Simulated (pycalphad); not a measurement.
Effect of Al content in Sn-Al

CALPHAD calculation (pycalphad, COST 507 light-alloy database (1999)), 1 atm. The database dates from 1999; later assessments differ in places, in temperatures and in the compounds included. Phase fractions are per mole of atoms.

| alloy | liquidus (K) | first solid | solidus (K) | phases at 370 K |
|---|---|---|---|---|
| Sn-3.16Al (at.%) | 542 | fcc | 502 | bct (Sn) 0.97, fcc 0.03 |
| Sn-4.73Al (at.%) | ? | fcc | 502 | ? |
| Sn-6.31Al (at.%) | 607 | fcc | 502 | bct (Sn) 0.94, fcc 0.06 |
| Sn-9.47Al (at.%) | 650 | fcc | 502 | bct (Sn) 0.91, fcc 0.09 |

Question: Complete the blanks.

Answer: 
- Sn-4.73Al (at.%), liquidus (K): 578
- Sn-4.73Al (at.%), phases at 370 K: bct (Sn) 0.95, fcc 0.05
